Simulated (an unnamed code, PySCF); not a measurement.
Dissociation curve of NaH, singlet.

Levels of theory: UKS-B3LYP/6-31G* = unrestricted B3LYP/6-31G*, spherical d (PySCF 2.14.0); RKS-BP86/6-31G* = PySCF with restricted BP86/6-31G*, spherical d; RKS-B3LYP/LANL2DZ = restricted B3LYP/LANL2DZ, with its core potentials past Ne in PySCF; FCI = full CI/cc-pVTZ, frozen core (unnamed code).

Energies relative to the lowest point of each curve near equilibrium, in mEh; the last columns give the difference from FCI:

```csv
R / Å,UKS-B3LYP/6-31G*,RKS-BP86/6-31G*,RKS-B3LYP/LANL2DZ,FCI,UKS-B3LYP/6-31G* − FCI,RKS-BP86/6-31G* − FCI,RKS-B3LYP/LANL2DZ − FCI
1.41,35.7,36.8,44.9,41.3,-5.6,-4.5,3.6
1.51,19.6,20.6,26.0,23.5,-3.8,-2.9,2.6
1.64,7.2,7.9,10.8,9.3,-2.2,-1.5,1.4
1.68,4.8,5.4,7.7,6.6,-1.8,-1.2,1.1
1.76,1.6,2.0,3.3,2.7,-1.1,-0.7,0.6
1.84,0.2,0.3,0.9,0.6,-0.5,-0.3,0.3
1.89,0.0,0.0,0.2,0.1,-0.1,-0.1,0.1
1.92,0.1,0.0,0.0,0.0,0.1,0.0,0.0
2.00,1.1,0.7,0.3,0.5,0.6,0.3,-0.1
2.06,2.3,1.8,1.2,1.4,1.0,0.4,-0.2
2.23,7.7,6.5,5.7,5.8,1.9,0.8,-0.1
2.36,12.9,11.3,10.5,10.3,2.6,1.0,0.1
2.57,22.2,19.9,19.5,18.8,3.5,1.1,0.7
2.86,35.3,32.1,32.8,30.8,4.5,1.3,2.0
3.09,43.8,41.3,43.1,39.7,4.0,1.6,3.3
3.47,54.1,54.8,58.6,52.0,2.1,2.9,6.7
3.78,59.9,64.1,69.6,59.1,0.8,5.1,10.5
4.17,65.0,73.7,81.2,64.6,0.3,9.1,16.6
4.70,69.0,83.5,93.5,68.0,1.0,15.5,25.6
5.20,71.0,90.0,102.2,69.1,1.9,20.8,33.1
5.64,71.8,94.1,108.1,69.5,2.3,24.6,38.6
6.61,72.3,99.4,116.6,69.7,2.5,29.7,46.9
7.59,72.4,101.8,121.1,69.8,2.6,32.0,51.4
```

UKS-B3LYP/6-31G* is furthest from FCI at 1.41 (-5.6 mEh, below); its mean absolute difference over the points is 2.0 mEh.

RKS-BP86/6-31G* is furthest from FCI at 7.59 (32.0 mEh, above); its mean absolute difference over the points is 6.8 mEh.

RKS-B3LYP/LANL2DZ is furthest from FCI at 7.59 (51.4 mEh, above); its mean absolute difference over the points is 10.7 mEh.

The unrestricted determinant behind UKS-B3LYP/6-31G* is spin-contaminated at 2.86 to 7.59 Å (<S²> up to 1.0, against 0.00 for a pure singlet). The restricted form behind RKS-BP86/6-31G*, RKS-B3LYP/LANL2DZ keeps the bonding electrons paired and can't separate into open-shell fragments.
